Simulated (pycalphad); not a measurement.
Computed with pycalphad from the COST 507 light-alloy database (1999), at 1 atm. These are 1990s assessments: newer ones move some temperatures and phases. Diffusion is slow at the low end, where real alloys seldom reach equilibrium.

Ti-4.734Mn (wt.%): equilibrium cooling sequence

| T (K) | phases above | phases below |
|---|---|---|
| 1887.8 | liquid | bcc + liquid |
| 1822.7 | bcc + liquid | bcc |
| 1064.2 | bcc | bcc + hcp |
| 827.6 | bcc + hcp | ALPHA_TIMN + hcp |

Changes were sought between steps of 40 K, so a narrower field can be missed.

Database names, with the compositions (at.%) that they take in these runs: ALPHA_TIMN: Ti 50 Mn 50.
